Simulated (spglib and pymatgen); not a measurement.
# Ca5Si3 in I4/mcm

Space group I4/mcm (No. 140); a = 7.654 Å, b = 7.654 Å, c = 14.776 Å, α = 90.00°, β = 90.00°, γ = 90.00°

| atom | site | symmetry | x | y | z |
|---|---|---|---|---|---|
| Ca | 16l | ..m | 0.3194 | 0.1806 | 0.1390 |
| Ca | 4c | 4/m.. | 0.0000 | 0.0000 | 0.0000 |
| Si | 8h | m.2m | 0.1121 | 0.3879 | 0.0000 |
| Si | 4a | 422 | 0.0000 | 0.0000 | 0.2500 |

Problem. List all atoms of the conventional cell.

Solution. 32 atoms, in fractional coordinates:

```json
[
 {"atom": "Ca", "x": "0.1806", "y": "0.3194", "z": "0.3610"},
 {"atom": "Ca", "x": "0.1806", "y": "0.3194", "z": "0.6390"},
 {"atom": "Ca", "x": "0.1806", "y": "0.6806", "z": "0.1390"},
 {"atom": "Ca", "x": "0.1806", "y": "0.6806", "z": "0.8610"},
 {"atom": "Ca", "x": "0.3194", "y": "0.1806", "z": "0.1390"},
 {"atom": "Ca", "x": "0.3194", "y": "0.1806", "z": "0.8610"},
 {"atom": "Ca", "x": "0.3194", "y": "0.8194", "z": "0.3610"},
 {"atom": "Ca", "x": "0.3194", "y": "0.8194", "z": "0.6390"},
 {"atom": "Ca", "x": "0.6806", "y": "0.1806", "z": "0.3610"},
 {"atom": "Ca", "x": "0.6806", "y": "0.1806", "z": "0.6390"},
 {"atom": "Ca", "x": "0.6806", "y": "0.8194", "z": "0.1390"},
 {"atom": "Ca", "x": "0.6806", "y": "0.8194", "z": "0.8610"},
 {"atom": "Ca", "x": "0.8194", "y": "0.3194", "z": "0.1390"},
 {"atom": "Ca", "x": "0.8194", "y": "0.3194", "z": "0.8610"},
 {"atom": "Ca", "x": "0.8194", "y": "0.6806", "z": "0.3610"},
 {"atom": "Ca", "x": "0.8194", "y": "0.6806", "z": "0.6390"},
 {"atom": "Ca", "x": "0.0000", "y": "0.0000", "z": "0.0000"},
 {"atom": "Ca", "x": "0.0000", "y": "0.0000", "z": "0.5000"},
 {"atom": "Ca", "x": "0.5000", "y": "0.5000", "z": "0.0000"},
 {"atom": "Ca", "x": "0.5000", "y": "0.5000", "z": "0.5000"},
 {"atom": "Si", "x": "0.1121", "y": "0.3879", "z": "0.0000"},
 {"atom": "Si", "x": "0.1121", "y": "0.6121", "z": "0.5000"},
 {"atom": "Si", "x": "0.3879", "y": "0.1121", "z": "0.5000"},
 {"atom": "Si", "x": "0.3879", "y": "0.8879", "z": "0.0000"},
 {"atom": "Si", "x": "0.6121", "y": "0.1121", "z": "0.0000"},
 {"atom": "Si", "x": "0.6121", "y": "0.8879", "z": "0.5000"},
 {"atom": "Si", "x": "0.8879", "y": "0.3879", "z": "0.5000"},
 {"atom": "Si", "x": "0.8879", "y": "0.6121", "z": "0.0000"},
 {"atom": "Si", "x": "0.0000", "y": "0.0000", "z": "0.2500"},
 {"atom": "Si", "x": "0.0000", "y": "0.0000", "z": "0.7500"},
 {"atom": "Si", "x": "0.5000", "y": "0.5000", "z": "0.2500"},
 {"atom": "Si", "x": "0.5000", "y": "0.5000", "z": "0.7500"}
]
```

Structure: Materials Project mp-793, relaxed with DFT. (spglib and pymatgen; tolerance 0.01 Å.)
